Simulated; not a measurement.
**How fast states decay through BaAsCSCl**

A new crystal, BaAsCSCl: structure, gap and complex bands. It is built by putting As for N in the BaCSNCl structure of space group P2_1/m, with the volume rescaled by atomic radii. The parent structure comes from the Materials Project.

Main program and level: unnamed code; LDA DFT, plane waves, PAW files, in the first sound run; inputs show where later runs differ.

Most raw output is cut from this account.

The structure was built from a prototype and need not be the compound's stable phase.

## Step 1: Starting point

Symmetry: P2_1/m, No. 11, monoclinic system. Conventional cell: a = 6.159 Å, b = 4.885 Å, c = 9.276 Å, α = 90.00°, β = 98.71°, γ = 90.00°. Nearest to Ba lie 2 As at 3.02 Å and 4 Cl at 3.33 to 3.39 Å and 3 S at 3.57 to 3.72 Å. C has 1 As at 1.24 Å and 1 S at 1.70 Å nearest. Nearest to S lie 1 C at 1.70 Å and 2 As at 2.94 to 3.43 Å and 3 Ba at 3.57 to 3.72 Å. Nearest to As lie 1 C at 1.24 Å and 1 S at 2.94 Å and 2 Ba at 3.02 Å. Nearest to Cl lie 4 Ba at 3.33 to 3.39 Å. It derives from BaCSNCl. As for N in the BaCSNCl structure of space group P2_1/m. Farther neighbours and most contacts between anions are not listed.

## Step 2: Relaxing the new crystal

The substituted atoms don't fit the parent's cell, so cell and atoms relax together. A small smearing keeps the run stable in case the gap closes on the way.

input.yaml

```yaml
crystal:
  lattice:
    - [6.159262053, 0.0, 0.0]
    - [0.0, 4.8850424938, 0.0]
    - [-1.4048038069, 0.0, 9.168717262]
  atoms:
    - { symbol: Ba, position: [0.789897, 0.75, 0.698589] }
    - { symbol: Ba, position: [0.210103, 0.25, 0.301411] }
    - { symbol: C, position: [0.393937, 0.25, 0.845616] }
    - { symbol: C, position: [0.606063, 0.75, 0.154384] }
    - { symbol: S, position: [0.859856, 0.75, 0.103896] }
    - { symbol: S, position: [0.140144, 0.25, 0.896104] }
    - { symbol: As, position: [0.579011, 0.25, 0.809048] }
    - { symbol: As, position: [0.420989, 0.75, 0.190952] }
    - { symbol: Cl, position: [0.747826, 0.25, 0.451632] }
    - { symbol: Cl, position: [0.252174, 0.75, 0.548368] }
kpoints:
  mp_grid: { grid: [4, 4, 4] }
scf:
  occupations: { method: gaussian, width: 0.03 }
hamiltonian:
  xc: lda
output:
  forces: true
  stress: true
relax:
  f_tol: 0.02
  max_steps: 60
  cell: {}
```

On the command line:

```bash
$ dft run input.yaml --threads 2 --pin off --max-ram 4096MiB --backend cpu --events-out ev --progress --plain --runs-dir out
```

Wall time 3.9 min (2 threads of Intel Xeon Platinum 8559C (Emerald Rapids), shared host); peak memory 0.84 GiB; 7.6 min of CPU time.

Relaxation path (22 of 32):

```csv
step,energy less that of the first step (eV),largest force component (eV/Å),pressure (GPa),volume (Å³)
1,0.0000,57.8768,25.78,275.87
2,-16.6515,14.8162,5.79,272.15
4,-19.6114,1.2436,1.52,248.75
5,-19.7403,0.7554,1.12,247.83
7,-19.8782,0.1015,-0.20,249.35
8,-19.9095,0.3175,-0.29,246.00
10,-19.9293,0.0462,-0.05,243.09
11,-19.9331,0.0337,0.01,242.25
13,-19.9461,0.0881,-0.08,238.03
14,-19.9552,0.1491,-0.33,236.34
16,-19.9949,0.2103,0.34,231.20
17,-19.9127,0.8507,-1.09,228.68
19,-20.0241,0.2614,-0.09,228.99
20,-20.0440,0.2481,-0.02,225.76
22,-20.0558,0.0700,0.08,226.31
23,-20.0553,0.0454,0.09,227.13
25,-20.0572,0.0251,0.04,226.93
26,-20.0575,0.0102,0.01,226.89
28,-20.1214,0.1113,0.14,228.76
29,-20.1244,0.0356,-0.04,228.71
31,-20.1251,0.0082,0.02,228.39
32*,-20.1260,0.0080,0.03,228.39
```

Relaxation steps marked * repeat the geometry before them on a plane-wave basis chosen anew for their cell, so energy and pressure can jump there. Other such steps can lie between the rows shown. Relaxation step 17 was tried and not accepted.

Forces are held to the 4 operations that the run works with; a distortion that breaks them can't arise in this run.

```csv
cell as run,before,after,change
a (Å),6.159,6.362,+3.3 %
b (Å),4.885,5.903,+20.8 %
c (Å),9.276,6.091,-34.3 %
β (°),98.71,93.17,-5.6 %
volume (Å³/atom),27.59,22.84,-17.2 %
```

The atoms that moved most (Å, as changes of fractional coordinates times the final cell):

```csv
atom,dx,dy,dz,length
As7,0.102,0.000,0.448,0.459
As8,-0.102,0.000,-0.448,0.459
Ba2,0.175,0.000,0.421,0.456
Ba1,-0.175,0.000,-0.421,0.456
S5,0.338,0.000,0.219,0.403
S6,-0.338,0.000,-0.219,0.403
C4,0.378,0.000,-0.065,0.383
C3,-0.378,0.000,0.065,0.383
```

Numbers from this step:

```
free energy  : -25425.9076 eV
Fermi energy : 7.679 eV
pressure     : 0.02786 GPa
```

The largest force component on a free atom ends at 0.0080 eV/Å.

## Step 3: Band edges

The energy window and the wavevectors of the next steps follow from the band edges, so these are searched first, off the mesh as well.

input.yaml

```yaml
crystal:
  lattice:
    - [6.3459592712, 0.0, 0.4545484865]
    - [0.0, 5.9027053598, 0.0]
    - [-0.7707418758, 0.0, 6.0420341549]
  atoms:
    - { symbol: Ba, position: [0.7541865254, 0.75, 0.6315816044] }
    - { symbol: Ba, position: [0.2458134746, 0.25, 0.3684183956] }
    - { symbol: C, position: [0.3362179576, 0.25, 0.8607205954] }
    - { symbol: C, position: [0.6637820424, 0.75, 0.1392794046] }
    - { symbol: S, position: [0.916971795, 0.75, 0.1358109724] }
    - { symbol: S, position: [0.083028205, 0.25, 0.8641890276] }
    - { symbol: As, position: [0.603835302, 0.25, 0.8813307896] }
    - { symbol: As, position: [0.396164698, 0.75, 0.1186692104] }
    - { symbol: Cl, position: [0.7507750389, 0.25, 0.4037728926] }
    - { symbol: Cl, position: [0.2492249611, 0.75, 0.5962271074] }
kpoints:
  mp_grid: { grid: [4, 6, 4] }
  band_path: { path: [VBM, CBM], npoints: 30 }
scf:
  occupations: { method: fixed }
hamiltonian:
  xc: lda
output:
  eigenvalues: true
  write_potential: true
  write_density: true
  volumetric_format: npy
```

Wall time 37 s (2 threads); peak memory 0.83 GiB.

Numbers from this step:

```
free energy         : -25425.9073 eV
Fermi energy        : 7.141 eV
gap on the k-mesh   : 1.115 eV
gap on path         : 1.115 eV, by band count; negative where bands overlap
direct gap on path  : 1.366 eV
edge places on path : 0, 0.6236 1/A along the path
```

The electronic bands at the labelled points (eV, zero at the Fermi level (highest filled level under fixed occupations); v1 is the highest filled band, c1 the lowest empty one):

```csv
point,v4,v3,v2,v1,c1,c2,c3,c4
VBM,-1.83,-1.61,-0.80,0.00,1.39,1.49,2.50,2.51
halfway,-1.75,-1.20,-0.83,-0.18,1.23,1.70,1.81,1.96
CBM,-1.73,-0.97,-0.55,-0.44,1.11,1.17,1.42,2.07
```

The searched edges give 1.11 eV, as on the mesh.

## Step 4: Complex bands

This step: LDA DFT, plane waves, PAW files; complex bands by layer matching along the plane's normal.

The same crystal is laid in a cell whose first two vectors span the (001) plane (indices of the standard conventional cell, whose axes can be ordered otherwise than in the bulk input). At fixed energy and wavevector in the plane the solver finds all kz, real and complex. A few wavevectors are listed, (0, 0) and (0, 0.3281) in units of the plane's reciprocal vectors; the slowest state needn't be among them.

Edit input.yaml of step 3 so:

```diff
@@ -2,5 +2,5 @@
   lattice:
-    - [6.3459592712, 0.0, 0.4545484865]
-    - [0.0, 5.9027053598, 0.0]
-    - [-0.7707418758, 0.0, 6.0420341549]
+    - [6.362217648, 0.0, 0.0]
+    - [0.0, 5.90270536, 0.0]
+    - [-0.337099293, 0.0, 6.081659628]
   atoms:
@@ -17,4 +17,3 @@
 kpoints:
-  mp_grid: { grid: [4, 6, 4] }
-  band_path: { path: [VBM, CBM], npoints: 30 }
+  mp_grid: { grid: [4, 4, 4] }
 scf:
@@ -25,4 +24,6 @@
   eigenvalues: true
-  write_potential: true
-  write_density: true
-  volumetric_format: npy
+  transmission:
+    leads: [[0, 0]]
+    kpoints: [[0.0, 0.0], [0.0, 0.3281]]
+    e_range: [-1.0, 2.11]
+    de: 0.08
```

Elapsed: 41 s, on 2 threads; peak memory 1.5 GiB; 81 s of CPU time.

Numbers from this step:

* free energy: -25425.9076 eV
* Fermi energy: 7.103 eV
* gap on the k-mesh: 1.152 eV
* level to which the leads are filled: 0.5762 eV from the Fermi level
* decay constant at the filling level, zone centre: 0.2154 Å⁻¹
* decay constant at the filling level, slowest listed point: 0.2154 Å⁻¹

K parallel (0, 0); values up to 1.5 1/Å, a degenerate pair printed once or twice; energies at which all values exceed this have no row. Table of Im kz of the slowest decaying states by energy, zero at the highest filled level on the SCF mesh:

```csv
energy (eV),decay 1 (Å⁻¹),decay 2 (Å⁻¹),decay 3 (Å⁻¹),decay 4 (Å⁻¹)
-1.00,0.227,0.296,0.327,0.750
-0.84,0.145,0.223,0.279,0.332
-0.68,0.174,0.239,0.245,0.335
-0.52,0.136,0.177,0.253,0.337
-0.36,0.166,0.262,0.339,0.593
-0.20,0.195,0.267,0.340,0.554
-0.12,0.138,0.204,0.269,0.340
-0.04,0.212,0.264,0.270,0.340
0.04,0.217,0.270,0.340,0.373
0.20,0.223,0.269,0.339,0.419
0.36,0.224,0.267,0.338,0.409
0.52,0.220,0.263,0.336,0.398
0.68,0.210,0.258,0.333,0.382
0.84,0.193,0.252,0.329,0.331
1.00,0.165,0.244,0.321,0.324
1.16,0.177,0.239,0.240,0.319
1.24,0.160,0.240,0.307,0.316
1.40,0.0720,0.0825,0.247,0.311
1.56,0.176,0.251,0.304,0.305
1.72,0.128,0.252,0.286,0.298
1.88,0.250,0.290,0.292,0.301
2.04,0.247,0.282,0.293,0.298
```

K parallel (0, 0). The Re kz of states that move upwards by energy, zero at the highest filled level on the SCF mesh:

```csv
energy (eV),channel 1 (Å⁻¹),channel 2 (Å⁻¹),channel 3 (Å⁻¹)
-1.00,0.122,0.365,-
-0.92,0.168,-,-
-0.84,0.210,-,-
-0.76,0.251,-,-
-0.68,0.296,-,-
-0.60,0.350,-,-
-0.52,0.460,-,-
-0.44,-,-,-
-0.36,-0.389,-,-
-0.28,-0.283,-,-
-0.20,-0.167,-,-
-0.12,-,-,-
-0.04,-,-,-
0.04,-,-,-
0.12,-,-,-
0.20,-,-,-
0.28,-,-,-
0.36,-,-,-
0.44,-,-,-
0.60,-,-,-
0.68,-,-,-
0.76,-,-,-
0.84,-,-,-
0.92,-,-,-
1.00,-,-,-
1.08,-,-,-
1.16,-0.482,-,-
1.24,-0.407,-0.306,-
1.32,-0.368,-0.157,-
1.40,-0.337,-,-
1.48,-0.461,-0.311,-
1.56,-0.402,-0.287,-
1.64,-0.363,-0.265,-
1.72,-0.332,-0.243,-
1.80,-0.304,-0.222,0.0764
1.88,-0.279,-0.201,0.189
1.96,-0.254,-0.181,0.274
2.04,-0.230,-0.159,0.365
```

K parallel (0, 0.3281); values up to 1.5 1/Å, a degenerate pair printed once or twice; energies at which all values exceed this have no row. Table of Im kz of the slowest decaying states by energy, zero at the highest filled level on the SCF mesh:

```csv
energy (eV),decay 1 (Å⁻¹),decay 2 (Å⁻¹),decay 3 (Å⁻¹),decay 4 (Å⁻¹)
-1.00,0.156,0.263,0.342,0.343
-0.84,0.212,0.217,0.261,0.323
-0.68,0.244,0.266,0.335,0.347
-0.52,0.244,0.303,0.339,0.348
-0.36,0.124,0.233,0.340,0.348
-0.20,0.0213,0.241,0.339,0.348
-0.12,0.246,0.336,0.348,0.350
-0.04,0.249,0.331,0.344,0.347
0.04,0.0485,0.252,0.319,0.337
0.20,0.255,0.323,0.342,0.345
0.36,0.255,0.312,0.343,0.399
0.52,0.252,0.303,0.340,0.369
0.68,0.246,0.293,0.337,0.359
0.84,0.237,0.283,0.332,0.353
1.00,0.223,0.270,0.326,0.348
1.16,0.207,0.253,0.301,0.319
1.24,0.196,0.209,0.242,0.315
1.40,0.0415,0.194,0.230,0.317
1.56,0.108,0.233,0.247,0.319
1.72,0.0685,0.230,0.256,0.313
1.88,0.218,0.257,0.307,0.324
2.04,0.207,0.253,0.299,0.315
```

At the listed wavevectors the last open channel is at -0.04 eV and the next at +1.16 eV on the grid. At +0.60 eV, the grid energy nearest the filling level (the middle of the gap on the SCF mesh), the slowest state at the listed wavevectors decays with κ = 0.215 Å⁻¹, its amplitude falling by e over 4.6 Å. Through 1 nm of this crystal that state's transmission falls by exp(−2 × 0.215 Å⁻¹ × 10 Å) = 0.013.

## Step 5: Band edges at another level, cutoff 1350 eV

This step: LDA DFT, plane waves, JTH PAW files.

The edges again with JTH files, at the same atoms. Against that run the cutoff is 1350 eV against 420.

Edit input.yaml of step 4 so:

```diff
@@ -2,5 +2,5 @@
   lattice:
-    - [6.362217648, 0.0, 0.0]
-    - [0.0, 5.90270536, 0.0]
-    - [-0.337099293, 0.0, 6.081659628]
+    - [6.3459592712, 0.0, 0.4545484865]
+    - [0.0, 5.9027053598, 0.0]
+    - [-0.7707418758, 0.0, 6.0420341549]
   atoms:
@@ -17,3 +17,4 @@
 kpoints:
-  mp_grid: { grid: [4, 4, 4] }
+  mp_grid: { grid: [4, 6, 4] }
+  band_path: { path: [VBM, CBM], npoints: 30 }
 scf:
@@ -22,8 +23,4 @@
   xc: lda
+  pseudopotentials: { kind: paw, source: jth }
 output:
   eigenvalues: true
-  transmission:
-    leads: [[0, 0]]
-    kpoints: [[0.0, 0.0], [0.0, 0.3281]]
-    e_range: [-1.0, 2.11]
-    de: 0.08
```

It took 4.2 min on 2 threads; peak memory 2.9 GiB.

This step gave:

| Property | Result |
| --- | --- |
| free energy | -25384.8316 eV |
| Fermi energy | 7.247 eV |
| gap on the k-mesh | 1.106 eV |
| gap on path | 1.106 eV, by band count; negative where bands overlap |
| direct gap on path | 1.353 eV |
| edge places on path | 0, 0.6267 1/A along the path |

Electronic bands along the path, in eV, zero at the Fermi level (highest filled level under fixed occupations); v1 is the highest filled band, c1 the lowest empty one:

```csv
point,v4,v3,v2,v1,c1,c2,c3,c4
VBM,-1.85,-1.64,-0.80,0.00,1.38,1.48,2.51,2.52
halfway,-1.76,-1.21,-0.83,-0.18,1.21,1.69,1.81,1.96
CBM,-1.74,-0.95,-0.54,-0.46,1.11,1.15,1.41,2.05
```

The searched edges give 1.11 eV, as on the mesh.

## Step 6: Complex bands at another level

This step: LDA DFT, plane waves, JTH PAW files; complex bands by layer matching along the plane's normal.

The complex bands at that level, over its own gap, at (0, 0) and (0, 0.3333).

Edit input.yaml of step 5 so:

```diff
@@ -2,5 +2,5 @@
   lattice:
-    - [6.3459592712, 0.0, 0.4545484865]
-    - [0.0, 5.9027053598, 0.0]
-    - [-0.7707418758, 0.0, 6.0420341549]
+    - [6.362217648, 0.0, 0.0]
+    - [0.0, 5.90270536, 0.0]
+    - [-0.337099293, 0.0, 6.081659628]
   atoms:
@@ -17,4 +17,3 @@
 kpoints:
-  mp_grid: { grid: [4, 6, 4] }
-  band_path: { path: [VBM, CBM], npoints: 30 }
+  mp_grid: { grid: [4, 4, 4] }
 scf:
@@ -26 +25,6 @@
   eigenvalues: true
+  transmission:
+    leads: [[0, 0]]
+    kpoints: [[0.0, 0.0], [0.0, 0.3333]]
+    e_range: [-1.0, 2.11]
+    de: 0.08
```

Run time: 0.45 s. Hardware: 2 threads; peak memory 0.34 GiB.

The run ended with an error.

The program's message: “Error: memory limit exceeded: the `transmission` phase of `transmission` needs 10.39 GiB against the run's memory maximum of 4.00 GiB; largest carriers: transmission 9.89 GiB, unmodelled-tail allowanc …”

## Step 7: A check of the settings: scf.mixing.preconditioner = "kerker"

This step: LDA DFT, plane waves, PAW files; complex bands by layer matching along the plane's normal; changed: scf.mixing.preconditioner = "kerker".

This run repeats an earlier one, its twin (the complex run, plane (001)), with one setting changed (scf.mixing.preconditioner; files written aside). It is meant to test whether the numerical route changes the result or only the time. Where the input is shown as a difference, that is against the step before, not the twin.

Edit input.yaml of step 6 so:

```diff
@@ -20,5 +20,5 @@
   occupations: { method: fixed }
+  mixing: { preconditioner: kerker }
 hamiltonian:
   xc: lda
-  pseudopotentials: { kind: paw, source: jth }
 output:
@@ -27,3 +27,3 @@
     leads: [[0, 0]]
-    kpoints: [[0.0, 0.0], [0.0, 0.3333]]
+    kpoints: [[0.0, 0.0], [0.0, 0.3281]]
     e_range: [-1.0, 2.11]
```

It took 47 s on 2 threads; peak memory 1.4 GiB; 93 s of CPU time.

Numbers from this step:

| Property | Result |
| --- | --- |
| free energy | -25425.9076 eV |
| Fermi energy | 7.103 eV |
| gap on the k-mesh | 1.152 eV |

K parallel (0, 0); values up to 1.5 1/Å, a degenerate pair printed once or twice; energies at which all values exceed this have no row. The Im kz of the slowest decaying states by energy, zero at the highest filled level on the SCF mesh:

```csv
energy (eV),decay 1 (Å⁻¹),decay 2 (Å⁻¹),decay 3 (Å⁻¹),decay 4 (Å⁻¹)
-1.00,0.227,0.296,0.327,0.750
-0.84,0.145,0.223,0.279,0.332
-0.76,0.169,0.230,0.265,0.333
-0.60,0.167,0.217,0.246,0.336
-0.52,0.136,0.177,0.253,0.337
-0.36,0.166,0.262,0.339,0.593
-0.28,0.183,0.265,0.339,0.574
-0.12,0.138,0.204,0.269,0.340
-0.04,0.212,0.264,0.270,0.340
0.12,0.221,0.270,0.339,0.428
0.20,0.223,0.269,0.339,0.419
0.36,0.224,0.267,0.338,0.409
0.44,0.222,0.265,0.337,0.404
0.60,0.215,0.261,0.334,0.391
0.68,0.210,0.258,0.333,0.382
0.84,0.193,0.252,0.329,0.331
0.92,0.181,0.248,0.326,0.330
1.08,0.108,0.176,0.241,0.291
1.16,0.177,0.239,0.240,0.319
1.32,0.129,0.244,0.314,0.321
1.40,0.0720,0.0825,0.247,0.311
1.56,0.176,0.251,0.304,0.305
1.64,0.171,0.252,0.290,0.301
1.80,0.252,0.288,0.294,0.304
1.88,0.250,0.290,0.292,0.301
2.04,0.247,0.282,0.293,0.298
```

K parallel (0, 0). Table of Re kz of states that move upwards by energy, zero at the highest filled level on the SCF mesh:

```csv
energy (eV),channel 1 (Å⁻¹),channel 2 (Å⁻¹),channel 3 (Å⁻¹)
-1.00,0.122,0.365,-
-0.92,0.168,-,-
-0.84,0.210,-,-
-0.76,0.251,-,-
-0.68,0.296,-,-
-0.60,0.350,-,-
-0.52,0.460,-,-
-0.44,-,-,-
-0.36,-0.389,-,-
-0.28,-0.283,-,-
-0.20,-0.167,-,-
-0.12,-,-,-
-0.04,-,-,-
0.04,-,-,-
0.12,-,-,-
0.20,-,-,-
0.28,-,-,-
0.36,-,-,-
0.44,-,-,-
0.60,-,-,-
0.68,-,-,-
0.76,-,-,-
0.84,-,-,-
0.92,-,-,-
1.00,-,-,-
1.08,-,-,-
1.16,-0.482,-,-
1.24,-0.407,-0.306,-
1.32,-0.368,-0.157,-
1.40,-0.337,-,-
1.48,-0.461,-0.311,-
1.56,-0.402,-0.287,-
1.64,-0.363,-0.265,-
1.72,-0.332,-0.243,-
1.80,-0.304,-0.222,0.0765
1.88,-0.279,-0.201,0.189
1.96,-0.254,-0.181,0.274
2.04,-0.230,-0.159,0.365
```

K parallel (0, 0.3281); values up to 1.5 1/Å, a degenerate pair printed once or twice; energies at which all values exceed this have no row. The Im kz of the slowest decaying states by energy, zero at the highest filled level on the SCF mesh:

```csv
energy (eV),decay 1 (Å⁻¹),decay 2 (Å⁻¹),decay 3 (Å⁻¹),decay 4 (Å⁻¹)
-1.00,0.156,0.263,0.342,0.343
-0.76,0.234,0.262,0.331,0.346
-0.60,0.249,0.276,0.338,0.347
-0.36,0.124,0.233,0.340,0.348
-0.12,0.246,0.336,0.348,0.350
-0.04,0.249,0.331,0.344,0.347
0.12,0.254,0.290,0.330,0.346
0.28,0.256,0.317,0.344,0.381
0.52,0.252,0.303,0.340,0.369
0.76,0.242,0.288,0.334,0.356
0.92,0.230,0.277,0.329,0.350
1.16,0.207,0.253,0.301,0.319
1.40,0.0415,0.194,0.230,0.317
1.64,0.0357,0.231,0.254,0.316
1.80,0.218,0.257,0.304,0.310
2.04,0.207,0.253,0.299,0.315
```

The least decay constant is 0.215 Å⁻¹ against 0.215 Å⁻¹ in the twin: no change within 1 %.

## Step 8: What came out

| Item | Value |
| --- | --- |
| band gap | 1.11 eV |
| least decay constant at mid-gap, normal to (001) | 0.215 Å⁻¹ |

What this shows: With LDA, the slowest decay at the wavevectors tried is κ = 0.215 Å⁻¹, normal to (001). Through such a film the transmission near mid-gap falls as exp(−2κd), a factor of ten every 5.3 Å. A free electron under a barrier of half the gap would need a mass of 0.32 mₑ to decay at this rate. The compound is made up by substitution; its stability against other phases and against distortions of the cell's symmetry was not tested. A semilocal functional narrows gaps, so real decay constants are likely larger.

[Logs are printed without paths, hosts, clocks, repeated set-up lines and the standing remarks that a program may print on its own settings, such as how far it seeks lower states.]

[Hosts, paths, dates, database ids (printed as entryN), source tags and the programs' standing remarks are cut or masked in the printed files.]

[New means built here by substitution; the compound itself may be known and measured.]
